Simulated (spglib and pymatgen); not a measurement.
**PbF$_{2}$: a form to analyse**

Space group Aea2 (No. 41); a = 6.024 Å, b = 6.004 Å, c = 6.023 Å, α = β = γ = 90.00°

| atom | site | symmetry | x | y | z |
|---|---|---|---|---|---|
| Pb | 4a | ..2 | 0.0000 | 0.0000 | 0.4775 |
| F | 8b | 1 | 0.2352 | 0.2425 | 0.2161 |

Question: With the formal charges Pb +2, F -1, give the electrostatic site potentials and the Ewald energy per formula unit.

Answer: Ewald energy -27.88 eV per PbF2 (-2690 kJ/mol). Potentials: Pb (4a) -18.12 V, F (8b) 9.76 V (zero of potential: the cell average). This is the point-charge term alone, without repulsion, polarisation or covalency.

The structure is the DFT-relaxed one (GGA, GGA+U or r2SCAN) of Materials Project entry mp-685150. (spglib and pymatgen; tolerance 0.01 Å.)
